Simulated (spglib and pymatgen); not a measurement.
Simulated powder pattern, Cu Kα1, λ = 1.54056 Å (kinematic, ideal powder, no thermal factors, no anomalous dispersion; the 14 strongest lines at most, above 1 %, up to 2θ = 90°):

```json
[
 {"2θ (°)": "18.13", "I/Imax (%)": "22"},
 {"2θ (°)": "23.22", "I/Imax (%)": "48"},
 {"2θ (°)": "30.37", "I/Imax (%)": "62"},
 {"2θ (°)": "34.95", "I/Imax (%)": "100"},
 {"2θ (°)": "35.60", "I/Imax (%)": "43"},
 {"2θ (°)": "43.49", "I/Imax (%)": "43"},
 {"2θ (°)": "49.87", "I/Imax (%)": "13"},
 {"2θ (°)": "51.61", "I/Imax (%)": "19"},
 {"2θ (°)": "56.96", "I/Imax (%)": "50"},
 {"2θ (°)": "63.19", "I/Imax (%)": "14"},
 {"2θ (°)": "65.43", "I/Imax (%)": "17"},
 {"2θ (°)": "69.72", "I/Imax (%)": "15"},
 {"2θ (°)": "71.71", "I/Imax (%)": "11"},
 {"2θ (°)": "74.29", "I/Imax (%)": "12"}
]
```

**Question.** Which structure gives this pattern?
A) HoSi3Ir, I4mm (No. 107), a = b = 4.1587 Å, c = 9.7765 Å, α = β = γ = 90.00°
B) SmSi3Ir, I4mm (No. 107), a = b = 4.2188 Å, c = 9.8026 Å, α = β = γ = 90.00°
C) Ho(FeSi)2, I4/mmm (No. 139), a = b = 3.8695 Å, c = 9.8064 Å, α = β = γ = 90.00°
D) Ho(SiIr)2, I4/mmm (No. 139), a = b = 4.0597 Å, c = 9.8837 Å, α = β = γ = 90.00°

**Answer.** A, HoSi3Ir, I4mm (No. 107), a = b = 4.1587 Å, c = 9.7765 Å, α = β = γ = 90.00°

Other candidates: Ho(FeSi)2, DFT-relaxed, Materials Project mp-3191; SmSi3Ir, DFT-relaxed, Materials Project mp-1068639; Ho(SiIr)2, DFT-relaxed, Materials Project mp-567513.

The structure is the DFT-relaxed one (GGA, GGA+U or r2SCAN) of Materials Project entry mp-1069461. Analysis: spglib and pymatgen, 0.01 Å.
